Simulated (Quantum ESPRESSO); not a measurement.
## KSc(WO₄)₂: field gradients at the nuclei

```
KScW2O8
1.0
    5.93344     0.00000     0.00000
   -2.96672     5.13851     0.00000
    0.00000     0.00000     7.76386
K Sc W O
1 1 2 8
Direct
  0.00000   0.00000   0.00000
  0.00000   0.00000   0.50000
  0.33333   0.66667   0.26574
  0.66667   0.33333   0.73426
  0.16442   0.83558   0.33914
  0.83558   0.16442   0.66086
  0.16442   0.32884   0.33914
  0.83558   0.67116   0.66086
  0.67116   0.83558   0.33914
  0.32884   0.16442   0.66086
  0.33333   0.66667   0.03663
  0.66667   0.33333   0.96337
```
Geometry: a computed entry of the Materials Project; it was not checked against measured cells. It is KSc(WO4)2 in P-3m1; whether this form has been observed was not checked. Stability against distortions was not tested. Forces on the atoms reach 1.22 eV/Å at this level. The run has no spin polarisation.

Computed: field gradients by a PBE PAW density (pw.x of a modified build of Quantum ESPRESSO, JTH datasets) with the all-electron reconstruction of Petrilli and co-workers, 22.5 Ha, k-mesh 5×5×3 through Γ.

| site | site symmetry | Vzz (a.u.) | η_Q | ∣C_Q∣ (MHz) |
|---|---|---|---|---|
| K (atom 1) | -3m | -0.109 | 0.00 | 1.50 (³⁹K) |
| Sc (atom 2) | -3m | -0.066 | 0.00 | 3.40 (⁴⁵Sc) |
| W (atoms 3, 4) | 3m | 0.630 | 0.00 | – |
| O1 (atoms 5, 6, 7, 8, 9, 10) | m | 0.298 | 0.34 | 1.79 (¹⁷O) |
| O2 (atoms 11, 12) | 3m | 0.043 | 0.00 | 0.26 (¹⁷O) |

Quadrupole moments taken as inputs (sizes, barn, from the tables of PySCF and pymatgen): ³⁹K 0.0585, ⁴⁵Sc 0.22, ¹⁷O 0.0256.

Convention: |Vzz| is the largest principal value, η_Q = (Vxx − Vyy)/Vzz, |C_Q| = |eQVzz/h|. Cores are frozen. Against all-electron runs on small test molecules, this scheme's |Vzz| missed by +10 % on K, −11 % on Sc, −2 to +6 % on O. W had no test against all-electron runs. Spin–orbit coupling is left out, a limit on W.
